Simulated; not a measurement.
**Quick settings and what they miss: Ba₃Sc₄ (P1, 7 atoms in the cell)**

Self-consistent single point.

```
Ba3Sc4
1.0
    2.96872     1.71399     8.28282
   -2.96872     1.71399     8.28282
    0.00000    -3.42798     8.28282
Ba Sc
3 4
Direct
  0.00492   0.00142   0.99121
  0.42765   0.42400   0.43029
  0.59328   0.56542   0.56661
  0.14382   0.15784   0.15915
  0.83956   0.86075   0.84322
  0.28224   0.27308   0.28550
  0.70853   0.71749   0.72403
```

Level of theory: PBEsol, PAW files made with PBE (plane waves).

Base settings: basis.ecutwfc = 420 eV; kpoints.mp_grid.grid = 4 4 4; hamiltonian.xc = pbesol; hamiltonian.pseudopotentials = {kind: paw} (the program's default PAW files); scf.occupations.method = cold; scf.occupations.width = 0.05 eV.

Tight run (finer mesh or higher cutoff; not a proven limit): basis.ecutwfc: 420 eV → 590 eV; kpoints.mp_grid.grid: 4 4 4 → 6 6 6; scf.convergence.dr2_threshold: default (1e-07 eV) → 1e-09 eV. It gave Fermi level (on the code's own zero) 7.90 eV; pressure -1.73 GPa; largest force (vector length) 0.372 eV/Å.

Quick runs, as changes from the base:
- A: the base itself
- B: basis.ecutwfc: 420 eV → 250 eV; kpoints.mp_grid.grid: 4 4 4 → 6 6 6; scf.occupations.method: cold → gaussian; scf.occupations.width: 0.05 eV → 0.5 eV
- C: basis.ecutwfc: 420 eV → 250 eV; kpoints.mp_grid.grid: 4 4 4 → 1 1 1; hamiltonian.xc: pbesol → lda; scf.occupations.method: cold → fermi_dirac; scf.occupations.width: 0.05 eV → 0.2 eV; scf.convergence.dr2_threshold: default (1e-07 eV) → 0.0001 eV [LDA (PW92)]
- D: basis.ecutwfc: 420 eV → 335 eV; kpoints.mp_grid.grid: 4 4 4 → 6 6 6; scf.occupations.method: cold → methfessel_paxton; scf.occupations.width: 0.05 eV → 0.136 eV; kpoints.mp_grid.shift: default → 0.5 0.5 0.5
- E: basis.ecutwfc: 420 eV → 335 eV; kpoints.mp_grid.grid: 4 4 4 → 2 2 2; kpoints.mp_grid.shift: default → 0.5 0.5 0.5

Energies are extrapolated to zero smearing width, which holds to low order in the width alone.

Dashes: energy of C, another energy zero; time of C, E, under 30 s.

† marks runs with another functional, U, potentials or spin treatment: their distance from the tight run is not a convergence error alone.

The count of work is k-points × plane waves × bands × iterations; it is no time. Core times come from one kind of shared machine and are given to one figure; runs under 30 s give none.

Pressures in the table are the program's without its Pulay estimate, at a fixed set of plane waves; the tight run's value above holds the estimate.

The starting cell comes from a database of computed structures (which also holds hypothetical and non-ambient phases and stackings), without a prior relaxation at this level. Its atoms were displaced at random from the sites of space group no. 166.

```
run  energy less tight (meV/atom)  pressure less tight (GPa)  largest miss in a force vector (eV/Å)  count of work / tight  core time / tight (rough)
---  ----------------------------  -------------------------  -------------------------------------  ---------------------  -------------------------
A                             0.3                      -0.04                                  0.020                   0.16                        0.2
B                           207.0                      -5.28                                  0.198                   0.22                        0.4
C†                              –                      -9.84                                  0.335                 0.0016                          –
D                             3.4                      -0.19                                  0.012                   0.35                        0.4
E                            32.4                       0.29                                  0.091                  0.013                          –
```

Among the runs at the tight run's level, the energy misses run from 0.3 to 207.0 meV/atom.

Left out of this page: 1 run of the series outside the window shown, repeating another row's setting, or not comparable.

Keys are those of the program.
